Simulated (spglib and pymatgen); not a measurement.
Space group Immm (No. 71); a = 4.9847 Å, b = 8.5449 Å, c = 8.6838 Å, α = β = γ = 90.00°

```csv
atom,site,symmetry,x,y,z
Y,2a,mmm,0.0000,0.0000,0.0000
Al,4i,mm2,0.0000,0.0000,0.3493
Al,4g,m2m,0.0000,0.3468,0.0000
Al,4j,mm2,0.5000,0.0000,0.2026
Cu,8k,-1,0.2500,0.2500,0.2500
Cu,4h,m2m,0.5000,0.2301,0.0000
```

All Y atoms are moved by 0.15 Å along [001], the rest is kept.

**Question.** What space group results, and how do the sites split?

**Answer.** Orthorhombic, point group mm2 (order 4, from 8), Pearson symbol oI26. Geometry alone; nothing is said of energy. Sites in one of the equivalent settings:

Space group Imm2 (No. 44); a = 4.985 Å, b = 8.545 Å, c = 8.684 Å, α = β = γ = 90.00°

| atom | site | symmetry | x | y | z |
|---|---|---|---|---|---|
| Y | 2a | mm2 | 0.0000 | 0.0000 | 0.0173 |
| Al | 2a | mm2 | 0.0000 | 0.0000 | 0.3493 |
| Al | 2a | mm2 | 0.0000 | 0.0000 | 0.6507 |
| Al | 4d | m.. | 0.0000 | 0.3468 | 0.0000 |
| Al | 2b | mm2 | 0.0000 | 0.5000 | 0.2974 |
| Al | 2b | mm2 | 0.5000 | 0.0000 | 0.2026 |
| Cu | 8e | 1 | 0.2500 | 0.2500 | 0.2500 |
| Cu | 4d | m.. | 0.5000 | 0.2301 | 0.0000 |

Coordinates from mp-1216210 of the Materials Project (computed, not measured). Worked out with spglib and pymatgen to 0.01 Å.
